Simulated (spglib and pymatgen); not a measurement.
Space group Pbam (No. 55); a = 6.8884 Å, b = 11.8034 Å, c = 3.7993 Å, α = 90.00°, β = 90.00°, γ = 90.00°

```
atom  site  symmetry       x       y       z
----  ----  --------  ------  ------  ------
Na      4h       ..m  0.4147  0.1815  0.5000
Mg      2a     ..2/m  0.0000  0.0000  0.0000
Cl      4g       ..m  0.1201  0.1966  0.0000
Cl      4h       ..m  0.2622  0.4563  0.5000
```

Question: Generate every atomic position in the conventional cell.

Answer: 14 atoms, in fractional coordinates:

```json
[
 {"atom": "Na", "x": "0.0853", "y": "0.6815", "z": "0.5000"},
 {"atom": "Na", "x": "0.4147", "y": "0.1815", "z": "0.5000"},
 {"atom": "Na", "x": "0.5853", "y": "0.8185", "z": "0.5000"},
 {"atom": "Na", "x": "0.9147", "y": "0.3185", "z": "0.5000"},
 {"atom": "Mg", "x": "0.0000", "y": "0.0000", "z": "0.0000"},
 {"atom": "Mg", "x": "0.5000", "y": "0.5000", "z": "0.0000"},
 {"atom": "Cl", "x": "0.1201", "y": "0.1966", "z": "0.0000"},
 {"atom": "Cl", "x": "0.3799", "y": "0.6966", "z": "0.0000"},
 {"atom": "Cl", "x": "0.6201", "y": "0.3034", "z": "0.0000"},
 {"atom": "Cl", "x": "0.8799", "y": "0.8034", "z": "0.0000"},
 {"atom": "Cl", "x": "0.2378", "y": "0.9563", "z": "0.5000"},
 {"atom": "Cl", "x": "0.2622", "y": "0.4563", "z": "0.5000"},
 {"atom": "Cl", "x": "0.7378", "y": "0.5437", "z": "0.5000"},
 {"atom": "Cl", "x": "0.7622", "y": "0.0437", "z": "0.5000"}
]
```

The structure is the DFT-relaxed one (GGA, GGA+U or r2SCAN) of Materials Project entry mp-28657. Worked out with spglib and pymatgen to 0.01 Å.
